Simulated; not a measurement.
Checking a run of the unnamed code on LuTlS₂ (R-3m, 4 atoms in the cell). The aim is a self-consistent single point with DFT, PBEsol, plane waves, default PAW files made with PBE.

Input:

Input for the unnamed code:
```yaml
crystal:
  lattice:
    - [1.966495, 1.135357, 7.139128]
    - [-1.966495, 1.135357, 7.139128]
    - [0.000000, -2.270713, 7.139128]
  atoms:
    - { symbol: Lu, position_ang: [0.000000, 0.000000, 0.000000] }
    - { symbol: Tl, position_ang: [0.000000, 0.000000, 10.708692] }
    - { symbol: S, position_ang: [-0.000000, 0.000000, 5.712016] }
    - { symbol: S, position_ang: [-0.000000, 0.000001, 15.705368] }
basis:
  ecutwfc: 30.9 Ry
  ecutrho_ratio: 1
kpoints:
  mp_grid: { grid: [10, 10, 10] }
hamiltonian:
  xc: pbesol
  pseudopotentials: { kind: paw }
scf:
  occupations: { method: cold, width: 0.0147 Ry }
output:
  forces: true
  eigenvalues: true
  stress: true
```

Log, with long lists cut:

```
WARN basis.ecutrho_ratio = 1 (ecutrho = 420.4159175005146 eV) is below the records' recommended cutoff
settings of this run that can trade accuracy for cost: basis.ecutrho_ratio < 4. Do not mix this run's numbers with those of runs without the same settings …
   [... lines left out ...]
Bands: 30, of which v1, the nominal top of the filled ones, is band 25 counted from 1 (24 counted from 0)
Symmetry: 12 space group operations
Space group: R-3m (ITA 166), of the structure as read, at distance tolerance 4.6e-5 Å
k-points: 116 of 1000
PAW frozen core: Lu, regenerated for the run's functional, and the local potential with it
PAW frozen core: Tl, regenerated for the run's functional, and the local potential with it
PAW frozen core: S, regenerated for the run's functional, and the local potential with it
Initial density: superposition of atomic densities (neutral atoms: chi_scale 0, normalization atom), corrected by the library's trained network
Initial wavefunctions: pseudopotential atomic-orbital guess
Eigensolver: davidson
Functional: x = pbesol(κ = 0.804, μ = 0.12345679012345678), c = pbesol(β = 0.046)
SCF iter   1: F=—  HF=-27683.017630 eV  |F-HF|=—  |Δ(HF+E_count)|=         —  Δρ=4.73e-3  dr2=3.30e-2  ethr=1.77e-3  ⟨swp⟩=5.6  Hψ=16561  notcnv=0
all-band conjugate gradients solve this SCF's bands
preconditioner: auto → Resta (q_TF=auto, 2.449 Å⁻¹)
SCF iter   2: F=—  HF=-27683.009322 eV  |F-HF|=—  |Δ(HF+E_count)|=   8.34e-3  S|Δr|=   3.86e-5  Δρ=2.08e-3  dr2=5.60e-3  ethr=6.61e-5  ⟨swp⟩=2.0  Hψ=7510  notcnv=0  defer=17
   [... lines left out ...]
SCF iter   7: F=-27683.008555 eV  HF=-27683.008555 eV  |F-HF|=1.75e-8  |Δ(HF+E_count)|=   5.82e-7  S|Δr|=   3.33e-8  Δρ=7.48e-6  dr2=6.54e-8  ethr=2.00e-10  ⟨swp⟩=10.5  Hψ=27533  notcnv=0
Mixer restart at iter 7: flushing history
SCF iter   8: F=—  HF=-27683.008577 eV  |F-HF|=—  |Δ(HF+E_count)|=         —  Δρ=2.97e-6  dr2=7.31e-9  ethr=1.31e-10  ⟨swp⟩=2.0  Hψ=6301  notcnv=0
SCF iter   9: F=-27683.008577 eV  HF=-27683.008577 eV  |F-HF|=1.75e-10  |Δ(HF+E_count)|=   3.51e-9  S|Δr|=  7.08e-10  Δρ=1.17e-6  dr2=1.62e-9  ethr=1.46e-11  ⟨swp⟩=5.0  Hψ=14884  notcnv=0
SCF 1 converged in 9 iterations: F = -27683.008577 eV  dr2 = 1.62e-9
Stability not checked (fill_not_monotonic)
Free energy (F): -27683.008577 eV
F+E_penalty+E_count: -27683.008578 eV  (lagrangian_ev)
Internal energy: -27683.008577 eV  (E = F + TS)
E sigma→0 (E₀):  -27683.008577 eV
Entropy (-TS):   0.000000 eV (0.000 meV/atom)
Fermi energy:    10.464267 eV
Smearing:        width narrowed from 0.2000 eV (input) to 0.1720 eV after iteration 7, whose occupations did not sum to the number of electrons (Fermi level in …
--- Forces (eV/Å), atoms counted from 1 ---
   [... lines left out ...]
  P = ⅓ Tr σ = 2.0343 GPa (20.343 kbar)
  The stress holds the Pulay correction, which leaves out the density cutoff's part. Without it, at fixed plane waves, as pw.x and ABINIT print it …
settings of this run that can trade accuracy for cost: basis.ecutrho_ratio < 4. Do not mix this run's numbers with those of runs without the same settings …
```

Q: Can these results be used? Check the input.

A: The run is not sound. The fault is a density cutoff or grid that is too coarse. The density and potential grid has to resolve products of orbitals and any augmentation charge. To fix it, restore the density cutoff. The run converged in 9 iterations without an error; against the sound input the free energy goes down by 60.6 meV/atom, the pressure goes from 0.20 to 2.03 GPa, the largest force goes from 0.094 to 0.136 eV/Å and the gap on the mesh goes from 1.075 to 1.108 eV. The full log also holds (shortened here): “WARN basis.ecutrho_ratio = 1 (ecutrho = 420.4159175005146 eV) is below the records' recommended cutoff”. At a fixed set of plane waves, without the program's Pulay estimate, the pressure is 1.98 GPa against 0.16 GPa.

An input that runs soundly differs in these lines (not the only fix; some lines may just follow from the change or write a value another way):
```diff
-  ecutrho_ratio: 1
```

With that input, the run converged in 9 iterations: free energy E − TS (on the zero of these files) -27682.7660 eV; top of the valence band (on the code's own zero) 9.81 eV; gap on the k-point mesh 1.07 eV; pressure 0.20 GPa; largest force (vector length) 0.094 eV/Å (DFT, PBEsol, plane waves, default PAW files made with PBE).

On the sound input: the starting cell was generated: these elements placed on a structure prototype, without a prior relaxation; it need not be a known phase or ordering of this composition. Spin-orbit coupling is off. The unnamed code's pressure includes its estimate of the finite-basis (Pulay) stress.
